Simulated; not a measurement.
# CdS3: relaxing a made-up structure, part 2 of 2

Starting from a made-up structure for CdS3, the aim is the relaxed cell, its shortest contacts and, where a second run follows, its electronic structure.

DFT, PBEsol, plane-wave PAW, files of the set soft_1, scalar-relativistic, no spin, cell and ions relaxed at zero pressure; PAW set soft_1 (the session's first sound run).

So far: The structure; Relaxing cell and atoms. The relaxed cell has a, b, c = 4.257, 4.775, 3.770 Å (conventional setting).

**3. Bands of the relaxed cell**

With the geometry fixed, one more self-consistent run, with a narrower smearing and the mesh shown in its input, gives the bands, and its pressure, and its forces where symmetry allows any, show how far the geometry depends on these settings.

This step: DFT, PBEsol, plane-wave PAW, files of the set soft_1, scalar-relativistic, no spin, bands and density of states at the relaxed cell; PAW set soft_1.

Contents of input.yaml:

```yaml
crystal:
  lattice:
    - [4.2567981325, 0.0, 0.0]
    - [0.0, 4.7747038469, 0.0]
    - [0.0, 0.0, 3.7701533888]
  atoms:
    - { symbol: Cd, position: [0.0, 0.5, 0.0643611072] }
    - { symbol: S, position: [0.5, 0.5, 0.6582697524] }
    - { symbol: S, position: [0.0, 0.0, 0.3660135281] }
    - { symbol: S, position: [0.5, 0.0, 0.5677556123] }
kpoints:
  mp_grid: { grid: [8, 6, 8] }
  band_path:
    path:
      - [[0.0, 0.0, 0.0], [0.0, 0.0, 0.5], [0.5, 0.0, 0.5], [0.5, 0.0, 0.0], [0.0, 0.0, 0.0], [0.0, 0.5, 0.0], [0.0, 0.5, 0.5], [0.5, 0.5, 0.5], [0.5, 0.5, 0.0], [0.0, 0.5, 0.0]]
      - [[0.5, 0.0, 0.0], [0.5, 0.5, 0.0]]
      - [[0.0, 0.5, 0.5], [0.0, 0.0, 0.5]]
      - [[0.5, 0.0, 0.5], [0.5, 0.5, 0.5]]
    npoints: 6
scf:
  occupations: { method: fermi_dirac, width: 0.03 }
  n_extra_bands: 8
hamiltonian:
  xc: pbesol
  pseudopotentials: { kind: paw, paw: { folder: soft_1 }, xc_functional: pbe }
output:
  forces: true
  stress: true
  write_bands: true
  dos: { projected: true }
  write_density: true
  write_potential: true
  elf: true
  volumetric_format: npy
```

Command:

```
> dft run input.yaml --threads 4 --pin off --max-ram 8192MiB --backend cpu --events-out ev --progress --plain --runs-dir out
```

Numbers of over 12 decimals in the logs are rounded to 6 here.

Log:

```text
[...]
Crystal: 4 atoms, lattice volume = 76.628 Å³
Basis set: ecut = 420 eV, 1513 PW (Γ), exchange–correlation on 60×64×54 points (8 copies of the dense FFT grid, shifted against one another)
Bands: 27, of which v1, the nominal top of the filled ones, is band 19 counted from 1 (18 counted from 0)
Symmetry: 4 space group operations
[...]
k-points: 100 of 384 (time reversal used)
[...]
SCF iter   1: F=—  HF=-10840.083152 eV  |F-HF|=—  |Δ(HF+E_count)|=         —  Δρ=4.88e-2  dr2=2.32e0  ethr=3.10e-3  ⟨swp⟩=7.4  Hψ=14465  notcnv=0
[...]
SCF iter   9: F=-10839.337862 eV  HF=-10839.337862 eV  |F-HF|=1.17e-9  |Δ(HF+E_count)|=   3.05e-8  Δρ=4.39e-6  dr2=1.64e-8  ethr=2.63e-10  ⟨swp⟩=17.2  Hψ=21926  notcnv=0
SCF 1 converged in 9 iterations: F = -10839.337862 eV  dr2 = 1.64e-8
[...]
NSCF: frozen V_eff on 76 k-points
SCF converged after 9 iterations
Free energy (F): -10839.337862 eV
[...]
Internal energy: -10839.336193 eV  (E = F + TS)
E sigma→0 (E₀):  -10839.337028 eV
Entropy (-TS):   -0.001668 eV (-0.417 meV/atom)
Fermi energy:    9.057110 eV
[...]
--- Forces (eV/Å), atoms counted from 1 ---
  atom   1  Cd     0.00000000     0.00000000     0.01032895
  atom   2  S      0.00000000     0.00000000    -0.05206656
  atom   3  S      0.00000000     0.00000000    -0.01612530
  atom   4  S      0.00000000     0.00000000     0.05784298
  max |Σ_I F_I| component: 1.99e-5 eV/Å
--- Stress (GPa, compression-positive) ---
        1.313047       0.000000       0.000000
        0.000000      -0.289426       0.000000
        0.000000       0.000000      -0.148174
  P = ⅓ Tr σ = 0.2918 GPa (2.918 kbar)
--- Band table (eV; the first three rows and the last of 100) ---
  k-point 0: bands = [... 15 lower, 6.6890, 6.8827, 6.9518, 8.7199, 9.2932, 12.8433, 13.1284, 14.2355, ... 4 higher]
  k-point 1: bands = [... 15 lower, 6.7971, 6.8639, 7.3937, 8.2017, 9.8892, 12.5090, 13.0179, 14.2844, ... 4 higher]
  k-point 2: bands = [... 15 lower, 6.7934, 7.0648, 7.1394, 7.9522, 10.7459, 11.8501, 12.7686, 14.4115, ... 4 higher]
  k-point 99: bands = [... 15 lower, 4.5681, 5.3516, 8.1434, 8.3261, 10.6053, 10.6861, 11.4764, 16.5387, ... 4 higher]
```

Wall time 9.3 s (4 threads of Arm Neoverse V1, shared host); peak memory 0.51 GiB.

This step gave:

- free energy: -10839.3379 eV
- energy at zero smearing: -10839.3370 eV
- smearing term TS: 0.001668 eV
- Fermi energy: 9.057 eV
- pressure: 0.2918 GPa

From bands.tsv, the bands that come nearest the Fermi level along the path, at its corners, in eV from the Fermi level:

```
point  band 16  band 17  band 18  band 19  band 20  band 21  band 22  band 23
    Γ    -2.37    -2.17    -2.11    -0.34     0.24     3.79     4.07     5.18
    X    -2.49    -2.44    -1.60    -1.49     2.10     3.32     3.47     4.18
    S    -2.84    -2.70    -2.66     0.56     1.48     1.72     3.06     3.58
    Y    -3.28    -3.21    -1.35     1.48     1.68     3.75     3.78     4.07
    Γ    -2.37    -2.17    -2.11    -0.34     0.24     3.79     4.07     5.18
    Z    -2.66    -2.66    -2.21    -0.73    -0.44     3.34     3.76     5.33
    U    -2.09    -1.92    -1.80    -0.87    -0.31     2.15     2.16     4.04
    R    -4.49    -3.71    -0.91    -0.73     1.55     1.63     2.42     7.48
    T    -2.29    -0.94    -0.57    -0.55     1.31     1.41     3.69     3.75
    Z    -2.66    -2.66    -2.21    -0.73    -0.44     3.34     3.76     5.33
    Y    -3.28    -3.21    -1.35     1.48     1.68     3.75     3.78     4.07
    T    -2.29    -0.94    -0.57    -0.55     1.31     1.41     3.69     3.75
    U    -2.09    -1.92    -1.80    -0.87    -0.31     2.15     2.16     4.04
    X    -2.49    -2.44    -1.60    -1.49     2.10     3.32     3.47     4.18
    S    -2.84    -2.70    -2.66     0.56     1.48     1.72     3.06     3.58
    R    -4.49    -3.71    -0.91    -0.73     1.55     1.63     2.42     7.48
```

Counts of states for the cell as run, both spins, by energy window (eV from the Fermi level):

```csv
from,to,total
-8,-7,0.09
-7,-6,1.68
-6,-5,2.04
-5,-4,1.45
-4,-3,2.06
-3,-2,2.96
-2,-1,2.40
-1,0,1.14
0,1,0.65
1,2,1.29
2,3,2.06
3,4,2.24
4,5,1.04
5,6,2.37
```

Below -8 eV lie 23.9 more states.

Force by atom:

```
atom  x (eV/Å)  y (eV/Å)  z (eV/Å)    size
 Cd1    0.0000    0.0000    0.0103  0.0103
  S2    0.0000    0.0000   -0.0521  0.0521
  S3    0.0000    0.0000   -0.0161  0.0161
  S4    0.0000    0.0000    0.0578  0.0578
```

Valence density in the ac plane at fractional y = 0.500, with atoms of Cd and S within 0.2 Å of it. It is the smooth field of the valence electrons, not physical close to the nuclei.

Ten steps, logarithmic in the rise over the least value, from '0' (0 e/Å³) to '9' (22 e/Å³), each cell a mean:
```
76421122211257
54212333322134
11112333332111
00013321332100
00012332332100
00012333321000
00001223221000
21100111100011
54210000000135
87420000001367
98630000001479
98631000001479
```
Columns run along a (4.3 Å), rows up along c (3.8 Å). Atoms in or near the plane, at fractional coordinates: Cd at (0.00, 0.06), S at (0.50, 0.66).

ELF in the ac plane at fractional y = 0.500, with atoms of Cd and S within 0.2 Å of it. It is the smooth field of the valence electrons, not physical close to the nuclei.

Ten even steps from '_' (0.04) to '@' (0.92), each cell a mean:
```
++==::..--##%%@@%%**::..--==
--::..::##@@@@@@@@@@++::::::
....::++@@@@**==##@@%%==....
__..--##@@##..__--@@@@**::__
____--##@@##::__==@@%%**::__
____::++%%@@%%##%%@@%%==..__
______--**@@@@@@@@%%++..____
........::**##%%##==..__....
----::..__..----::..__..::--
**++--..____________..::--++
@@##==::..............::++%%
@@##--::..--++++==::..::++%%
```
Columns run along a (4.3 Å), rows up along c (3.8 Å). Atoms in or near the plane, at fractional coordinates: Cd at (0.00, 0.06), S at (0.50, 0.66).

Electrostatic potential energy in the ac plane at fractional y = 0.500, with atoms of Cd and S within 0.2 Å of it. With pseudopotentials it is smooth inside the atoms' cores, unlike the true potential.

Values in eV, 12 rows by 14 columns, each cell a mean:
```
-20 -17 -10   2   8   8   6   5   7   8   7  -3 -14 -18
-12  -9   0   6   6  -2 -13 -17  -9   3   7   5  -4 -10
  3   5   8   8   1 -21 -33 -32 -31 -12   5   9   7   4
 10  10  11   8  -4 -30 -29 -23 -32 -22   2  10  11  10
 12  12  11   9  -3 -28 -31 -27 -32 -19   3  10  12  12
 11  12  12  10   5 -12 -27 -29 -23  -4   7  11  12  11
  9  10  11  11   9   4  -3  -6  -1   7  10  11  10  10
  0   3   7  10  11  11  10  10  10  11  11   9   6   2
-13 -10  -2   6  10  12  12  12  12  11   9   4  -6 -12
-21 -19 -12   1   9  12  13  13  12  11   7  -4 -15 -20
-29 -23 -16  -4   8  11  12  13  12  11   5  -9 -19 -25
-28 -23 -16  -4   8  11  12  12  11  10   5  -9 -18 -25
```
Columns run along a (4.3 Å; values clipped at the 3rd and 97th percentile), rows up along c (3.8 Å). Atoms in or near the plane, at fractional coordinates: Cd at (0.00, 0.06), S at (0.50, 0.66).

**4. Outcome**

```
space group, relaxed : Pmm2
conventional cell    : a = 4.257, b = 4.775, c = 3.770 Å; α = 90.0°, β = 90.0°, γ = 90.0°
volume per atom      : 19.16 Å³ (guess 20.38)
```

CdS3 relaxes to Pmm2 with a = 4.257, b = 4.775 and c = 3.770 Å. The guessed volume was 6 % too large. The space group Pmm2 was held in the relaxation, so the end point is a stationary structure within it and may be a saddle against distortions or other arrangements. Bands cross the Fermi level, so it is a metal or semimetal at this level. On the 8×6×8 mesh with the narrower smearing (relaxed on 6×6×7) the largest force component is 0.058 eV/Å and the largest stress component is 1.313 GPa, against the relaxation's thresholds of 0.015 eV/Å and 0.05 GPa. The cutoff wasn't tested. No dispersion term is used, so weakly bound directions may come out too long. Nothing here tests whether the compound is stable against decomposition.

[Logs are printed without paths, hosts, clocks, repeated set-up lines and the standing remarks that a program may print on its own settings, such as how far it seeks lower states.]

[Hosts, paths, dates, database ids (printed as entryN), source tags and the programs' standing remarks are cut or masked in the printed files.]
